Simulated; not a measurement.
FH₃MoN₂S, SMILES [F][Mo](=[S])(=[NH])[NH2], multiplicity 1.

The structure is a stationary point at PBE0-D3(BJ)/def2-SVP. The spin state was assumed, not searched. The structure was generated by enumeration; whether it is a known compound was not checked. The def2 effective core potentials stand for the cores of Mo; spin–orbit coupling is left out. Other conformers were not sampled.

Two levels are set side by side: PBE/def2-SVPD and PBE0/def2-SVPD. Energy differences of separate SCF runs at the same geometry; the states with an electron removed or added have multiplicity 2 and 2. Differences are taken from unrounded values.

```json
[
 {"quantity": "vertical ionisation energy (eV)", "PBE0": "9.54", "PBE": "9.37", "PBE minus PBE0": "-0.17"},
 {"quantity": "vertical electron affinity (eV)", "PBE0": "0.75", "PBE": "0.39", "PBE minus PBE0": "-0.35"},
 {"quantity": "vertical singlet–triplet gap (eV)", "PBE0": "2.91", "PBE": "3.16", "PBE minus PBE0": "0.26"}
]
```
